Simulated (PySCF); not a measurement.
H2Al (SMILES [AlH2]), doublet, geometry from GFN2-xTB (such geometries of metal compounds can be far from the true shape) (the spin is typed, not shown lowest); PySCF with CCSD(T)/pcseg-1.

Here is a job for PySCF.
```python
from pyscf import gto, scf, cc

mol = gto.M(
    atom='''
Al    0.09151166    0.02167577    0.06206642
H    -0.32072277   -1.44610830   -0.35174611
H    -0.86892878    1.16432324   -0.45511737
''',
    basis='pcseg-1',
    spin=1,
    verbose=4,
)

mf = scf.UHF(mol)
mf.kernel()

mycc = cc.CCSD(mf, frozen=5)
mycc.kernel()
et = mycc.ccsd_t()
print('E(CCSD(T)) = %.10f' % (mycc.e_tot + et))
mf.analyze()
```

The log (banner, timings and long lists left out):

```
PySCF version 2.14.0

[INPUT] verbose = 4
[INPUT] num. atoms = 3
[INPUT] num. electrons = 15
[INPUT] charge = 0
[INPUT] spin (= nelec alpha-beta = 2S) = 1
[INPUT] symmetry False subgroup None
[INPUT] Mole.unit = angstrom
[INPUT] Symbol           X                Y                Z      unit          X                Y                Z       unit  Magmom
[...]
nuclear repulsion = 8.90767069206814
number of shells = 7
number of NR pGTOs = 58
number of NR cGTOs = 28
basis = pcseg-1
ecp = {}

******** <class 'pyscf.scf.uhf.UHF'> ********
method = UHF
initial guess = minao
damping factor = 0
level_shift factor = 0
DIIS = <class 'pyscf.scf.diis.CDIIS'>
diis_start_cycle = 1
diis_space = 8
diis_damp = 0
SCF conv_tol = 1e-09
SCF conv_tol_grad = None
SCF max_cycles = 50
direct_scf = True
direct_scf_tol = 1e-13
number electrons alpha = 8  beta = 7
Set gradient conv threshold to 3.16228e-05
init E= -242.711090998637

cycle= 1 E= -242.9804278994  delta_E= -0.269  |g|= 0.112  |ddm|= 1.16
cycle= 2 E= -242.999052259431  delta_E= -0.0186  |g|= 0.0375  |ddm|= 0.303
cycle= 3 E= -243.002197939315  delta_E= -0.00315  |g|= 0.0106  |ddm|= 0.147
cycle= 4 E= -243.002522710983  delta_E= -0.000325  |g|= 0.00399  |ddm|= 0.0515
cycle= 5 E= -243.002571724608  delta_E= -4.9e-05  |g|= 0.00177  |ddm|= 0.0198
cycle= 6 E= -243.002582234909  delta_E= -1.05e-05  |g|= 0.000476  |ddm|= 0.0105
cycle= 7 E= -243.002582898738  delta_E= -6.64e-07  |g|= 0.000107  |ddm|= 0.0024
cycle= 8 E= -243.002582932771  delta_E= -3.4e-08  |g|= 2.09e-05  |ddm|= 0.000709
cycle= 9 E= -243.002582933974  delta_E= -1.2e-09  |g|= 2.58e-06  |ddm|= 0.000148
cycle= 10 E= -243.00258293399  delta_E= -1.54e-11  |g|= 8.07e-07  |ddm|= 1.58e-05
Extra cycle  E= -243.002582933991  delta_E= -1.71e-12  |g|= 4.04e-07  |ddm|= 2.8e-06
converged SCF energy = -243.002582933991  <S^2> = 0.75197999  2S+1 = 2.001979

******** <class 'pyscf.cc.uccsd.UCCSD'> ********
CC2 = 0
CCSD nocc = (np.int64(3), np.int64(2)), nmo = (23, 23)
frozen orbitals 5
max_cycle = 50
direct = 0
conv_tol = 1e-07
conv_tol_normt = 1e-06
diis_space = 6
diis_start_cycle = 0
diis_start_energy_diff = 1e+09
Init t2, MP2 energy = -0.0501371006936436
Init E_corr(UCCSD) = -0.0501371006938432
cycle = 1  E_corr(UCCSD) = -0.0613004663860266  dE = -0.0111633657  norm(t1,t2) = 0.0443458
cycle = 2  E_corr(UCCSD) = -0.0644744241022734  dE = -0.00317395772  norm(t1,t2) = 0.0183258
cycle = 3  E_corr(UCCSD) = -0.0664484745730131  dE = -0.00197405047  norm(t1,t2) = 0.00932433
[...]
UCCSD converged
E(UCCSD) = -243.0689488468294  E_corr = -0.06636591283802555
UCCSD(T) correction = -0.000874982991117036
E(CCSD(T)) = -243.0698238298
**** SCF Summaries ****
Total Energy =                        -243.002582933991420
Nuclear Repulsion Energy =               8.907670692068145
One-electron Energy =                 -355.603313155730120
Two-electron Energy =                  103.693059529670563
Two-electron Coulomb Energy =          122.515474600444335
DFT Exchange-Correlation Energy =      -18.822415070773772
**** MO energy ****
                             alpha | beta                alpha | beta
[...]
To work with the spin densities directly, `use mulliken_meta_spin()` only printing them here.

 ** Mulliken spin pop alpha/beta on meta-lowdin orthogonal AOs **
 ** Mulliken Spin Density (per AO)  **
spin_pop of  0 Al 1s        0.00001
spin_pop of  0 Al 2s        0.00020
spin_pop of  0 Al 3s        0.28958
spin_pop of  0 Al 4s        0.00641
spin_pop of  0 Al 2px      -0.00000
spin_pop of  0 Al 2py      -0.00000
spin_pop of  0 Al 2pz      -0.00001
spin_pop of  0 Al 3px       0.41017
spin_pop of  0 Al 3py       0.00844
spin_pop of  0 Al 3pz       0.18895
spin_pop of  0 Al 4px      -0.00095
spin_pop of  0 Al 4py       0.00004
spin_pop of  0 Al 4pz      -0.00044
spin_pop of  0 Al 3dxy     -0.00031
spin_pop of  0 Al 3dyz     -0.00024
spin_pop of  0 Al 3dz^2     0.00044
spin_pop of  0 Al 3dxz      0.00061
spin_pop of  0 Al 3dx2-y2    0.00114
spin_pop of  1 H 1s        0.04782
spin_pop of  1 H 2s        0.00035
spin_pop of  1 H 2px      -0.00008
spin_pop of  1 H 2py      -0.00005
spin_pop of  1 H 2pz      -0.00006
spin_pop of  2 H 1s        0.04782
spin_pop of  2 H 2s        0.00035
spin_pop of  2 H 2px      -0.00018
spin_pop of  2 H 2py       0.00007
spin_pop of  2 H 2pz      -0.00007
 ** Mulliken Spin Density (per atom)  **
spin density of  0 Al =      0.90403
spin density of  1 H =      0.04798
spin density of  2 H =      0.04798
 ** Mulliken pop alpha/beta on meta-lowdin orthogonal AOs **
 ** Mulliken pop       alpha | beta **
[...]
In total             8.00000 | 7.00000
 ** Mulliken atomic charges   ( Nelec_alpha | Nelec_beta ) **
charge of  0Al =      0.33691  (     6.78356      5.87953 )
charge of  1H =     -0.16846  (     0.60822      0.56024 )
charge of  2H =     -0.16846  (     0.60822      0.56024 )
Dipole moment(X, Y, Z, Debye):  0.70569,  0.16715,  0.47862
```
